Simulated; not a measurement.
# Relaxing ThCu2P2 (P-3m1) (90 atoms)

How does ThCu2P2 (P-3m1) (90 atoms) relax, and what do bonds, charges and levels look like afterwards?

Method: Kohn-Sham DFT, PBE, norm-conserving pseudopotentials, plane waves.

### 1. The starting structure

The cell holds 90 atoms: 18 Th, 36 Cu and 36 P. Cell: a = 12.084 Å, b = 12.084 Å, c = 12.938 Å, α = 90.0°, β = 90.0°, γ = 120.0°. It derives from ThCu2P2 (P-3m1), repeated 3×3×2. ThCu2P2, space group P-3m1, structure from the Crystallography Open Database, 3 x 3 x 2 conventional cells; every coordinate displaced by a Gaussian of 0.02 Å.

Limits known from the start: The main run has no spin polarisation, so moments on Cu can't form in it, and no Hubbard term. The Brillouin zone is sampled at Γ only, in a cell whose shortest periodic width is 10 Å. The levels lack spin–orbit coupling, which is large for the heavy elements here.

### 2. Single point at the start

The forces at the start show how far the geometry lies from a minimum of this functional.

File input.yaml:

```yaml
crystal:
  lattice:
    - [12.084, 0.0, 0.0]
    - [-6.042, 10.46505, 0.0]
    - [0.0, 0.0, 12.938]
  atoms:
    - { symbol: Th, position: [0.99721, 0.9961, 0.99862] }
    - { symbol: Cu, position: [0.11249, 0.22338, 0.31739] }
    - { symbol: Cu, position: [0.22147, 0.11064, 0.17913] }
    - { symbol: P, position: [0.10936, 0.22102, 0.13263] }
    - { symbol: P, position: [0.22255, 0.11178, 0.3711] }
    - { symbol: Th, position: [0.99882, 0.99946, 0.49952] }
    - { symbol: Cu, position: [0.11011, 0.22213, 0.81876] }
    - { symbol: Cu, position: [0.22339, 0.11114, 0.68345] }
    - { symbol: P, position: [0.10994, 0.22367, 0.63198] }
    - { symbol: P, position: [0.21999, 0.10814, 0.86602] }
    - { symbol: Th, position: [0.99843, 0.33239, 0.99998] }
    - { symbol: Cu, position: [0.11116, 0.55446, 0.31866] }
    - { symbol: Cu, position: [0.22299, 0.44121, 0.18157] }
    - { symbol: P, position: [0.10301, 0.55356, 0.13304] }
    - { symbol: P, position: [0.21925, 0.44328, 0.36967] }
    - { symbol: Th, position: [0.00039, 0.33466, 0.50067] }
    - { symbol: Cu, position: [0.11211, 0.55558, 0.81867] }
    - { symbol: Cu, position: [0.22665, 0.44709, 0.68266] }
    - { symbol: P, position: [0.11056, 0.55786, 0.63449] }
    - { symbol: P, position: [0.22769, 0.4463, 0.8682] }
    - { symbol: Th, position: [0.99762, 0.66381, 0.99902] }
    - { symbol: Cu, position: [0.10902, 0.88797, 0.31899] }
    - { symbol: Cu, position: [0.22333, 0.78022, 0.18255] }
    - { symbol: P, position: [0.10991, 0.88816, 0.13499] }
    - { symbol: P, position: [0.22215, 0.77964, 0.3722] }
    - { symbol: Th, position: [0.00279, 0.66754, 0.49984] }
    - { symbol: Cu, position: [0.11214, 0.88951, 0.81775] }
    - { symbol: Cu, position: [0.22335, 0.77953, 0.68052] }
    - { symbol: P, position: [0.10925, 0.88476, 0.63091] }
    - { symbol: P, position: [0.21897, 0.77523, 0.86915] }
    - { symbol: Th, position: [0.33542, 0.99958, 0.00274] }
    - { symbol: Cu, position: [0.44427, 0.22129, 0.3176] }
    - { symbol: Cu, position: [0.55433, 0.11104, 0.17998] }
    - { symbol: P, position: [0.44699, 0.22548, 0.13277] }
    - { symbol: P, position: [0.55408, 0.11527, 0.3669] }
    - { symbol: Th, position: [0.33515, 0.0035, 0.49866] }
    - { symbol: Cu, position: [0.44436, 0.2236, 0.81936] }
    - { symbol: Cu, position: [0.55681, 0.11354, 0.68102] }
    - { symbol: P, position: [0.44229, 0.21974, 0.63202] }
    - { symbol: P, position: [0.55622, 0.11188, 0.86658] }
    - { symbol: Th, position: [0.33345, 0.33192, 0.99861] }
    - { symbol: Cu, position: [0.44293, 0.55489, 0.31843] }
    - { symbol: Cu, position: [0.55775, 0.44573, 0.18407] }
    - { symbol: P, position: [0.44553, 0.55434, 0.13337] }
    - { symbol: P, position: [0.55694, 0.44567, 0.36516] }
    - { symbol: Th, position: [0.33239, 0.33099, 0.50007] }
    - { symbol: Cu, position: [0.44644, 0.55641, 0.81761] }
    - { symbol: Cu, position: [0.55844, 0.44612, 0.68091] }
    - { symbol: P, position: [0.44334, 0.55423, 0.63513] }
    - { symbol: P, position: [0.55848, 0.44653, 0.86746] }
    - { symbol: Th, position: [0.33183, 0.66453, 0.99945] }
    - { symbol: Cu, position: [0.44602, 0.88892, 0.31877] }
    - { symbol: Cu, position: [0.55533, 0.77697, 0.18086] }
    - { symbol: P, position: [0.44594, 0.88783, 0.13136] }
    - { symbol: P, position: [0.55403, 0.77689, 0.36659] }
    - { symbol: Th, position: [0.33278, 0.66761, 0.49831] }
    - { symbol: Cu, position: [0.44375, 0.88977, 0.81573] }
    - { symbol: Cu, position: [0.55595, 0.77691, 0.68329] }
    - { symbol: P, position: [0.44464, 0.891, 0.63313] }
    - { symbol: P, position: [0.55389, 0.7779, 0.86666] }
    - { symbol: Th, position: [0.66563, 0.00087, 0.00212] }
    - { symbol: Cu, position: [0.77798, 0.21875, 0.31804] }
    - { symbol: Cu, position: [0.88628, 0.11028, 0.18219] }
    - { symbol: P, position: [0.78131, 0.22342, 0.13181] }
    - { symbol: P, position: [0.89041, 0.11053, 0.36533] }
    - { symbol: Th, position: [0.66631, 0.9989, 0.49788] }
    - { symbol: Cu, position: [0.77945, 0.22519, 0.81977] }
    - { symbol: Cu, position: [0.89057, 0.11154, 0.68166] }
    - { symbol: P, position: [0.77911, 0.22246, 0.62846] }
    - { symbol: P, position: [0.8893, 0.11045, 0.86791] }
    - { symbol: Th, position: [0.66828, 0.33125, 0.99731] }
    - { symbol: Cu, position: [0.77935, 0.55765, 0.31624] }
    - { symbol: Cu, position: [0.89189, 0.44963, 0.1845] }
    - { symbol: P, position: [0.77739, 0.5574, 0.13321] }
    - { symbol: P, position: [0.88754, 0.44427, 0.36748] }
    - { symbol: Th, position: [0.66231, 0.32707, 0.49951] }
    - { symbol: Cu, position: [0.77829, 0.55626, 0.81834] }
    - { symbol: Cu, position: [0.89038, 0.4462, 0.67916] }
    - { symbol: P, position: [0.78004, 0.55722, 0.63252] }
    - { symbol: P, position: [0.88678, 0.44704, 0.86737] }
    - { symbol: Th, position: [0.66841, 0.66742, 0.9974] }
    - { symbol: Cu, position: [0.77834, 0.88793, 0.31869] }
    - { symbol: Cu, position: [0.89292, 0.77881, 0.18201] }
    - { symbol: P, position: [0.77567, 0.88765, 0.13355] }
    - { symbol: P, position: [0.89116, 0.78135, 0.36812] }
    - { symbol: Th, position: [0.66623, 0.66665, 0.50077] }
    - { symbol: Cu, position: [0.7782, 0.88871, 0.81881] }
    - { symbol: Cu, position: [0.89024, 0.77755, 0.68056] }
    - { symbol: P, position: [0.77753, 0.89026, 0.63286] }
    - { symbol: P, position: [0.88641, 0.7758, 0.86737] }
kpoints:
  mp_grid: { grid: [1, 1, 1] }
hamiltonian:
  xc: pbe
  pseudopotentials: { kind: nc, accuracy: standard }
scf:
  occupations: { method: fermi_dirac, width: 0.025 }
output:
  forces: true
```

On the command line:

```
$ dft run input.yaml --threads 4 --pin off --max-ram 15872MiB --backend cpu --events-out ev --progress --plain --runs-dir out
```

Numbers of over 12 decimals in the logs are rounded to 6 here.

The log of the run:

```text
Engine: dft, x86_64-unknown-linux-gnu
Pseudopotentials: kind: nc
Pseudopotential: Th, nc, valence charge 22, recommended cutoff 950 eV (normal), Th.nc.paw
Pseudopotential: Cu, nc, valence charge 19, recommended cutoff 1251.723767 eV (normal), Cu.nc.paw (PseudoDojo's, or run here from an input of PseudoDojo's; its table is named by hamiltonian.pseudopotentials.accuracy)
Pseudopotential: P, nc, valence charge 5, recommended cutoff 598.650497 eV (normal), P.nc.paw (PseudoDojo's, or run here from an input of PseudoDojo's; its table is named by hamiltonian.pseudopotentials.accuracy)
Functional definition: PBE
  parameter kappa = 0.804
  parameter beta = 0.066725
  exchange = pbe_x(kappa = kappa, mu = beta*pi^2/3)
  correlation = pbe_c(beta = beta)
Crystal: 90 atoms, lattice volume = 1636.135 Å³
Basis set: ecut = 1251.723767 eV, 164361 PW (Γ), exchange–correlation on 288×288×300 points (8 copies of the dense FFT grid, shifted against one another)
Bands: 720, of which v1, the nominal top of the filled ones, is band 630 counted from 1 (629 counted from 0)
Symmetry: 1 space group operations
Space group: P1 (ITA 1), of the structure as read, at distance tolerance 1.2e-4 Å
k-points: 1
Non-local potential: Th, projectors of the file, l = 0: 2, l = 1: 2, l = 2: 2, l = 3: 2
Non-local potential: Cu, projectors of the file, l = 0: 2, l = 1: 2, l = 2: 2
Non-local potential: P, projectors of the file, l = 0: 2, l = 1: 2, l = 2: 2
Initial density: superposition of atomic densities (chi_scale 0.1, normalization cell, long waves kept (reshape's long-wave potential 0.04 eV rms))
Initial wavefunctions: pseudopotential atomic-orbital guess
Functional: x = pbe(κ = 0.804, μ = 0.219515), c = pbe(β = 0.066725)
SCF iter   1: F=—  HF=-278372.472874 eV  |F-HF|=—  |Δ(HF+E_count)|=         —  Δρ=1.10e0  dr2=3.95e4  ethr=3.10e-3  ⟨swp⟩=8.0  Hψ=3109  notcnv=0
preconditioner: auto → Kerker (q_TF=auto, 2.612 Å⁻¹)  [metal: Δε(μ)=0.007 eV  Ē_g=6.851 eV  σ=0.025 eV  W_gap=0.07  n_scr=490 (ndim 8)  ℏωp=25.2 eV  f_vac=0.005  D(μ)=158.83/eV (n_scr^D=1996)]
SCF iter   2: F=—  HF=-279833.027771 eV  |F-HF|=—  |Δ(HF+E_count)|=    1.46e3  Δρ=6.97e-1  dr2=5.84e3  ethr=3.10e-3  ⟨swp⟩=21.0  Hψ=8337  notcnv=0  defer=41
preconditioner: auto → Resta (q_TF=auto, 2.612 Å⁻¹)  ε∞=2.9  [insulator: Δε(μ)=0.524 eV  Ē_g=18.841 eV  σ=0.025 eV  W_gap=0.68  n_scr=490 (ndim 8)  ℏωp=25.8 eV  f_vac=0.000  D(μ)=63.30/eV (n_scr^D=514)  ε∞_Penn≈2.9]
SCF iter   3: F=—  HF=-278491.555418 eV  |F-HF|=—  |Δ(HF+E_count)|=    1.34e3  Δρ=3.78e-1  dr2=2.79e3  ethr=3.10e-3  ⟨swp⟩=5.0  Hψ=1872  notcnv=0  defer=82
SCF iter   4: F=—  HF=-277902.243657 eV  |F-HF|=—  |Δ(HF+E_count)|=    5.89e2  Δρ=1.89e-1  dr2=1.14e3  ethr=3.10e-3  ⟨swp⟩=6.0  Hψ=1779  notcnv=0  defer=82
SCF iter   5: F=—  HF=-277724.776803 eV  |F-HF|=—  |Δ(HF+E_count)|=    1.77e2  Δρ=1.41e-1  dr2=6.06e2  ethr=3.10e-3  ⟨swp⟩=6.0  Hψ=1579  notcnv=0  defer=76
SCF iter   6: F=—  HF=-277628.406455 eV  |F-HF|=—  |Δ(HF+E_count)|=    9.64e1  Δρ=8.57e-2  dr2=2.68e2  ethr=3.10e-3  ⟨swp⟩=8.0  Hψ=1337  notcnv=0  defer=74
SCF iter   7: F=—  HF=-277600.608130 eV  |F-HF|=—  |Δ(HF+E_count)|=    2.78e1  Δρ=6.99e-2  dr2=1.66e2  ethr=3.10e-3  ⟨swp⟩=8.0  Hψ=1267  notcnv=0  defer=70
SCF iter   8: F=—  HF=-277563.693270 eV  |F-HF|=—  |Δ(HF+E_count)|=    3.69e1  Δρ=1.63e-2  dr2=7.25e0  ethr=3.10e-3  ⟨swp⟩=17.0  Hψ=2353  notcnv=0  defer=73
SCF iter   9: F=—  HF=-277563.822895 eV  |F-HF|=—  |Δ(HF+E_count)|=   1.30e-1  Δρ=1.16e-2  dr2=4.52e0  ethr=5.76e-4  ⟨swp⟩=9.0  Hψ=1226  notcnv=0  defer=76
SCF iter  10: F=—  HF=-277562.915744 eV  |F-HF|=—  |Δ(HF+E_count)|=   9.07e-1  Δρ=1.99e-3  dr2=1.06e-1  ethr=3.59e-4  ⟨swp⟩=8.0  Hψ=1351  notcnv=0  defer=76
[...]
SCF iter  12: F=—  HF=-277562.960441 eV  |F-HF|=—  |Δ(HF+E_count)|=   7.40e-3  Δρ=8.03e-4  dr2=2.20e-2  ethr=6.51e-6  ⟨swp⟩=5.0  Hψ=1488  notcnv=0  defer=76
SCF iter  13: F=—  HF=-277562.958271 eV  |F-HF|=—  |Δ(HF+E_count)|=   2.17e-3  Δρ=3.72e-4  dr2=2.14e-3  ethr=1.74e-6  ⟨swp⟩=5.0  Hψ=1113  notcnv=0  defer=76
SCF iter  14: F=—  HF=-277562.958174 eV  |F-HF|=—  |Δ(HF+E_count)|=   9.72e-5  Δρ=2.52e-4  dr2=1.81e-3  ethr=1.70e-7  ⟨swp⟩=8.0  Hψ=1073  notcnv=0  defer=74
SCF iter  15: F=—  HF=-277562.957963 eV  |F-HF|=—  |Δ(HF+E_count)|=   2.11e-4  Δρ=7.79e-5  dr2=1.28e-4  ethr=1.44e-7  ⟨swp⟩=8.0  Hψ=2415  notcnv=0  defer=72
SCF iter  16: F=—  HF=-277562.958037 eV  |F-HF|=—  |Δ(HF+E_count)|=   7.41e-5  Δρ=2.91e-5  dr2=1.25e-5  ethr=1.02e-8  ⟨swp⟩=7.0  Hψ=1211  notcnv=0  defer=71
SCF iter  17: F=—  HF=-277562.970735 eV  |F-HF|=—  |Δ(HF+E_count)|=   1.27e-2  Δρ=1.66e-5  dr2=6.56e-6  ethr=9.90e-10  ⟨swp⟩=7.0  Hψ=1553  notcnv=0  defer=72
SCF iter  18: F=—  HF=-277562.970737 eV  |F-HF|=—  |Δ(HF+E_count)|=   1.51e-6  Δρ=1.09e-5  dr2=1.60e-6  ethr=5.21e-10  ⟨swp⟩=4.0  Hψ=1078  notcnv=0  defer=72
SCF iter  19: F=—  HF=-277562.970737 eV  |F-HF|=—  |Δ(HF+E_count)|=   8.07e-7  Δρ=4.04e-6  dr2=2.74e-7  ethr=1.27e-10  ⟨swp⟩=4.0  Hψ=1270  notcnv=0  defer=72
SCF iter  20: F=—  HF=-277562.970738 eV  |F-HF|=—  |Δ(HF+E_count)|=   2.75e-7  Δρ=2.21e-6  dr2=1.00e-7  ethr=7.94e-12  ⟨swp⟩=10.0  Hψ=3979  notcnv=0
SCF iter  21: F=-277562.970738 eV  HF=-277562.970738 eV  |F-HF|=1.92e-8  |Δ(HF+E_count)|=   3.23e-8  Δρ=9.86e-7  dr2=3.26e-8  ethr=7.94e-12  ⟨swp⟩=8.0  Hψ=2701  notcnv=0
SCF 1 converged in 21 iterations: F = -277562.970738 eV  dr2 = 3.26e-8
SCF converged after 21 iterations
Free energy (F): -277562.970738 eV
Harris-Foulkes:  -277562.970738 eV  (|F-HF|=1.92e-8)
Internal energy: -277562.970708 eV  (E = F + TS)
E sigma→0 (E₀):  -277562.970723 eV
Entropy (-TS):   -0.000030 eV (-0.000 meV/atom)
Fermi energy:    14.605466 eV
--- Per-component energies (eV) ---
  E_band       = -26096.998250
  E_kinetic    = 118110.522169
  E_local      = -256943.587062  (includes V_loc(G=0)·N_el)
  E_nonlocal   = -38825.783636
  E_hartree    = 93319.288108
  E_xc         = -33734.862668
  E_vxc        = -35076.717878  (∫ρ·V_xc dr)
  E_ewald      = -159488.547618
  E_smearing   = -0.000030  (= −TS)
  E_closure    = -0.000000  (closes the sum)
  Σ components = -277562.970738   (vs F -277562.970738, Δ=0.00e0)
--- Forces (eV/Å), atoms counted from 1 ---
  atom   1  Th     0.10743252     0.31214797     0.26049454
  atom   2  Cu     0.00991513    -0.05117516    -0.00044468
  atom   3  Cu     0.01657306     0.04575897     0.18834129
  atom   4  P      0.08448597    -0.04733735    -0.17633677
  atom   5  P     -0.08644584    -0.04904107    -0.55639013
  atom   6  Th     0.04049815     0.09524572     0.20955167
  atom   7  Cu     0.06747295     0.04221041    -0.07522156
  atom   8  Cu    -0.11744056    -0.08145642    -0.10130579
  atom   9  P      0.24565165    -0.07627845     0.11084686
  atom  10  P      0.10770848     0.13992032     0.24794432
  atom  11  Th     0.30980507     0.10706640    -0.07295504
  atom  12  Cu    -0.04878404     0.07665155    -0.06517086
  atom  13  Cu    -0.13318318     0.11929920     0.07562368
  atom  14  P      0.85072735     0.27251630    -0.02415628
[...]
atom  89  P      0.05641306    -0.08920384    -0.05156672
  atom  90  P      0.19229219     0.17628773    -0.22509475
  max |Σ_I F_I| component: 4.33e-5 eV/Å
```

Elapsed: 4.5 min, on 4 threads of Intel Xeon Platinum 8488C (Sapphire Rapids), shared host; peak memory 11 GiB.

In the SCF lines HF is the Harris–Foulkes energy and dr2 the Hartree energy of the density residual, in eV; the loop may stop once dr2 is under the threshold and the program's other checks hold. Hψ counts applications of the Hamiltonian.

Read from the output:

```
free energy            : -277562.9707 eV
free energy per atom   : -3084.0330 eV/atom
SCF cycles             : 21
r.m.s. force component : 0.202 eV/Å
longest force          : 0.9796 eV/Å
Fermi energy           : 14.61 eV
```

The r.m.s. force component of 0.20 eV/Å sets the starting point.

Length of the force by element:

| element | coordination | atoms | mean length of the force (eV/Å) | spread | least | most |
| --- | --- | --- | --- | --- | --- | --- |
| Cu | all | 36 | 0.151 | 0.065 | 0.0309 | 0.376 |
| P | all | 36 | 0.373 | 0.175 | 0.111 | 0.894 |
| Th | all | 18 | 0.418 | 0.208 | 0.150 | 0.980 |

### 3. Relaxation

With the cell held, the atoms are moved downhill towards a nearby minimum.

input.yaml, as its differences from that of step 2:

```diff
@@ -16 +16,4 @@
   forces: true
+relax:
+  f_tol: 0.03
+  max_steps: 60
```

The log of the run:

```text
[...]
Crystal: 90 atoms, lattice volume = 1636.135 Å³
Basis set: ecut = 1251.723767 eV, 164361 PW (Γ), exchange–correlation on 288×288×300 points (8 copies of the dense FFT grid, shifted against one another)
Bands: 756, of which v1, the nominal top of the filled ones, is band 630 counted from 1 (629 counted from 0)
Symmetry: 1 space group operations
[...]
k-points: 1
[...]
SCF iter   1: F=—  HF=-278372.487417 eV  |F-HF|=—  |Δ(HF+E_count)|=         —  Δρ=1.10e0  dr2=3.95e4  ethr=3.10e-3  ⟨swp⟩=7.0  Hψ=3297  notcnv=0
[...]
SCF iter   3: F=—  HF=-278510.379707 eV  |F-HF|=—  |Δ(HF+E_count)|=    1.32e3  Δρ=3.78e-1  dr2=2.87e3  ethr=3.10e-3  ⟨swp⟩=5.0  Hψ=1872  notcnv=0  defer=92
automatic band count: iteration 3 solves 730 bands in place of 756: the levels show a gap, and the empty bands left out lie too high to hold charge; the band table lists the bands solved (type scf.n_extra_bands for more)
SCF iter   4: F=—  HF=-277930.194490 eV  |F-HF|=—  |Δ(HF+E_count)|=    5.80e2  Δρ=1.98e-1  dr2=1.23e3  ethr=3.10e-3  ⟨swp⟩=6.0  Hψ=1749  notcnv=0  defer=92
[...]
SCF iter  18: F=-277562.970736 eV  HF=-277562.970735 eV  |F-HF|=1.22e-6  |Δ(HF+E_count)|=   5.51e-6  Δρ=1.86e-5  dr2=3.62e-6  ethr=1.79e-9  ⟨swp⟩=13.0  Hψ=4011  notcnv=0
SCF 1 converged in 18 iterations: F = -277562.970736 eV  dr2 = 3.62e-6
relax step   1: F+E_penalty+E_count = -277562.97073643 eV  Δ(F+E_penalty+E_count) = +0.000e0 eV  max|allowed force component| = 9.759e-1 eV/Å  Δτ_max = 0.0000 Å  (18 SCF iters, dr2 threshold 2.25e-5 eV, accepted)
[...]
relax step   2: F+E_penalty+E_count = -277562.91577305 eV  Δ(F+E_penalty+E_count) = +5.496e-2 eV  max|allowed force component| = 1.722e0 eV/Å  Δτ_max = 0.1968 Å  (8 SCF iters, dr2 threshold 5.95e-5 eV, rejected (line search))
[...]
relax step   3: F+E_penalty+E_count = -277563.44048923 eV  Δ(F+E_penalty+E_count) = -4.698e-1 eV  max|allowed force component| = 2.148e-2 eV/Å  Δτ_max = 0.0884 Å  (11 SCF iters, accepted)
SCF converged after 11 iterations
Free energy (F): -277563.440489 eV
[...]
Internal energy: -277563.440468 eV  (E = F + TS)
E sigma→0 (E₀):  -277563.440479 eV
Entropy (-TS):   -0.000021 eV (-0.000 meV/atom)
Fermi energy:    14.612478 eV
[...]
--- Forces (eV/Å), atoms counted from 1 ---
  atom   1  Th     0.00308820     0.00367332     0.00008279
  atom   2  Cu     0.00114022    -0.00307220    -0.00494302
  atom   3  Cu    -0.00049936     0.00509991     0.00079348
  atom   4  P      0.00304908    -0.00352361     0.00485641
  atom   5  P      0.00812484     0.01272411    -0.01196702
  atom   6  Th    -0.00744718    -0.00460287     0.00470818
  atom   7  Cu    -0.00991602    -0.00274071     0.00603825
  atom   8  Cu    -0.00380230    -0.00443340    -0.00739453
  atom   9  P     -0.00672976    -0.00467107    -0.00030359
  atom  10  P     -0.00018117     0.01676422     0.00639269
  atom  11  Th    -0.00102275    -0.00131136     0.00011899
  atom  12  Cu    -0.01013242    -0.00042172     0.00115005
  atom  13  Cu    -0.00456685     0.00112601    -0.00103292
  atom  14  P      0.01142173     0.01150643    -0.00085824
[...]
atom  89  P     -0.00164534    -0.01179957     0.00863917
  atom  90  P      0.00228507     0.00723361    -0.00710267
  max |Σ_I F_I| component: 3.91e-5 eV/Å
--- Relaxed structure (3 steps of the walk, 2 accepted, 0 SCFs on fresh bases) ---
  F+E_penalty+E_count = -277563.44048923 eV   max|allowed force component| = 2.148e-2 eV/Å
  atoms:
    - { symbol: Th, position: [0.999918, 0.999964, 0.999889] }
    - { symbol: Cu, position: [0.111279, 0.222391, 0.317617] }
    - { symbol: Cu, position: [0.222177, 0.110986, 0.182315] }
    - { symbol: P, position: [0.111097, 0.222226, 0.132329] }
[...]
- { symbol: P, position: [0.888822, 0.777752, 0.867511] }
```

It took 8.4 min on 4 threads; peak memory 11 GiB.

The steps of the relaxation:

| step | energy less that of the first step (eV) | largest force component (eV/Å) |
| --- | --- | --- |
| 1 | 0.0000 | 0.9759 |
| 2 | 0.0550 | 1.7221 |
| 3 | -0.4698 | 0.0215 |

Relaxation step 2 was tried and not accepted.

The atoms that moved most (Å):

| atom | dx | dy | dz | length |
| --- | --- | --- | --- | --- |
| P14 | 0.086 | 0.020 | -0.008 | 0.088 |
| Th76 | 0.016 | 0.066 | 0.005 | 0.068 |
| P25 | 0.011 | -0.019 | -0.061 | 0.064 |
| P35 | 0.044 | -0.043 | 0.008 | 0.062 |
| Cu73 | 0.001 | -0.051 | -0.030 | 0.059 |
| P20 | -0.053 | -0.020 | -0.007 | 0.057 |
| P69 | -0.014 | 0.002 | 0.051 | 0.052 |
| Th71 | -0.031 | 0.022 | 0.034 | 0.051 |

The relaxation changed the energy by -5.22 meV/atom, and atoms moved by 0.034 Å r.m.s., 0.088 Å at most.

[end of part 1 of 2]

[Logs are printed without paths, hosts, clocks, repeated set-up lines and the standing remarks that a program may print on its own settings, such as how far it seeks lower states.]

[Hosts, paths, dates, database ids (printed as entryN), source tags and the programs' standing remarks are cut or masked in the printed files.]
